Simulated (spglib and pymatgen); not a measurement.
# Ce$_{4}$Se$_{3}$O$_{4}$: one structure

```yaml
crystal:
  lattice:
    - [8.60952, 0.00000, 0.00000]
    - [0.00000, 1.97550, 6.32917]
    - [0.00000, -1.97550, 6.32917]
  atoms:
    - { symbol: Ce, position: [0.76076, 0.68764, 0.68764] }
    - { symbol: Ce, position: [0.23924, 0.68764, 0.68764] }
    - { symbol: Ce, position: [0.50000, 0.01105, 0.01105] }
    - { symbol: Ce, position: [0.00000, 0.99752, 0.99752] }
    - { symbol: Se, position: [0.33232, 0.36377, 0.36377] }
    - { symbol: Se, position: [0.66768, 0.36377, 0.36377] }
    - { symbol: Se, position: [0.00000, 0.30675, 0.30675] }
    - { symbol: O, position: [0.00000, 0.58768, 0.58768] }
    - { symbol: O, position: [0.24680, 0.08960, 0.08960] }
    - { symbol: O, position: [0.75320, 0.08960, 0.08960] }
    - { symbol: O, position: [0.50000, 0.61709, 0.61709] }
```

Question: What is the symmetry of this crystal? Give space group, standard cell and sites.

Answer: Orthorhombic, point group mm2, Pearson symbol oS22; the primitive cell holds 11 atoms. Sites, in one of the equivalent choices of origin:

Space group Amm2 (No. 38); a = 8.610 Å, b = 3.951 Å, c = 12.658 Å, α = β = γ = 90.00°

```
atom  site  symmetry       x       y       z
----  ----  --------  ------  ------  ------
Ce      4c       .m.  0.2392  0.0000  0.6876
Ce      2b       mm2  0.5000  0.5000  0.5111
Ce      2a       mm2  0.0000  0.0000  0.9975
Se      4c       .m.  0.3323  0.0000  0.3638
Se      2a       mm2  0.0000  0.0000  0.3068
O       2a       mm2  0.0000  0.0000  0.5877
O       4c       .m.  0.2468  0.0000  0.0896
O       2b       mm2  0.5000  0.5000  0.1171
```

The structure is the DFT-relaxed one (GGA, GGA+U or r2SCAN) of Materials Project entry mp-552177. Analysis: spglib and pymatgen, 0.01 Å.
